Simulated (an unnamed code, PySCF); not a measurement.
Breaking a bond: CSe, singlet.

- RKS-PBE = restricted PBE/cc-pVTZ in the unnamed code
- UKS-PBE = unnamed code with unrestricted PBE/cc-pVTZ
- UKS-PBE0 = unrestricted PBE0/cc-pVTZ run with PySCF
- MRCISD+Q = FIC MRCISD+Q on CASSCF(10,8)/cc-pVTZ, cores with 3d frozen (unnamed code)

Energies relative to the lowest point of each curve near equilibrium, in kcal/mol; the last columns give the difference from MRCISD+Q:

| R / Å | RKS-PBE | UKS-PBE | UKS-PBE0 | MRCISD+Q | RKS-PBE − MRCISD+Q | UKS-PBE − MRCISD+Q | UKS-PBE0 − MRCISD+Q |
|---|---|---|---|---|---|---|---|
| 1.24 | 225.9 | 225.9 | 219.6 | 233.8 | -7.9 | -7.9 | -14.2 |
| 1.33 | 120.3 | 120.3 | 114.7 | 125.1 | -4.8 | -4.8 | -10.4 |
| 1.44 | 47.0 | 47.0 | 42.8 | 49.3 | -2.3 | -2.3 | -6.6 |
| 1.47 | 34.5 | 34.5 | 30.7 | 36.3 | -1.9 | -1.9 | -5.7 |
| 1.57 | 8.7 | 8.7 | 6.6 | 9.5 | -0.7 | -0.7 | -2.9 |
| 1.61 | 3.7 | 3.7 | 2.3 | 4.2 | -0.4 | -0.4 | -1.9 |
| 1.67 | 0.3 | 0.3 | 0.0 | 0.4 | -0.1 | -0.1 | -0.4 |
| 1.69 | 0.0 | 0.0 | 0.1 | 0.0 | 0.0 | 0.0 | 0.1 |
| 1.78 | 2.9 | 2.9 | 4.9 | 2.6 | 0.3 | 0.3 | 2.3 |
| 1.85 | 8.6 | 8.6 | 12.2 | 8.1 | 0.6 | 0.6 | 4.1 |
| 1.94 | 18.6 | 18.6 | 24.2 | 17.7 | 1.0 | 1.0 | 6.5 |
| 2.06 | 34.5 | 34.5 | 42.5 | 32.8 | 1.7 | 1.7 | 9.6 |
| 2.28 | 65.4 | 64.7 | 73.1 | 61.2 | 4.3 | 3.6 | 11.9 |
| 2.50 | 93.9 | 88.9 | 96.8 | 85.5 | 8.4 | 3.4 | 11.3 |
| 2.70 | 116.2 | 105.7 | 112.3 | 102.6 | 13.6 | 3.1 | 9.7 |
| 3.00 | 142.4 | 123.4 | 126.2 | 119.4 | 23.0 | 4.0 | 6.8 |
| 3.36 | 164.4 | 136.6 | 133.5 | 129.3 | 35.1 | 7.3 | 4.1 |
| 3.71 | 178.4 | 144.5 | 136.5 | 134.7 | 43.8 | 9.8 | 1.8 |
| 4.09 | 188.1 | 149.1 | 138.0 | — | — | — | — |
| 4.56 | 195.1 | 151.3 | 138.7 | — | — | — | — |
| 5.04 | 198.9 | 152.1 | 139.1 | — | — | — | — |
| 5.84 | 201.7 | 152.5 | 139.3 | — | — | — | — |
| 6.71 | 202.8 | 152.6 | 139.3 | — | — | — | — |

RKS-PBE is furthest from MRCISD+Q at 3.71 (43.8 kcal/mol, above); its mean absolute difference over the points is 8.3 kcal/mol.

UKS-PBE is furthest from MRCISD+Q at 3.71 (9.8 kcal/mol, above); its mean absolute difference over the points is 2.9 kcal/mol.

UKS-PBE0 is furthest from MRCISD+Q at 1.24 (-14.2 kcal/mol, below); its mean absolute difference over the points is 6.1 kcal/mol.

Dashes: no converged value, or the column stops at the first point that the program doubted or that broke a chosen test of continuity, which isn't proof of a fault.

The restricted form behind RKS-PBE keeps the bonding electrons paired and can't separate into open-shell fragments. The unrestricted solution behind UKS-PBE, UKS-PBE0 changes between 2.28 and 2.50 Å, which can leave a kink. The unrestricted determinant behind UKS-PBE is spin-contaminated at 2.28 to 6.71 Å (<S²> up to 2.0, against 0.00 for a pure singlet). The unrestricted determinant behind UKS-PBE0 is spin-contaminated at 2.06 to 6.71 Å (<S²> up to 2.0, against 0.00 for a pure singlet). The natural occupations jump between 3.36 and 3.71 Å in the active space behind MRCISD+Q.
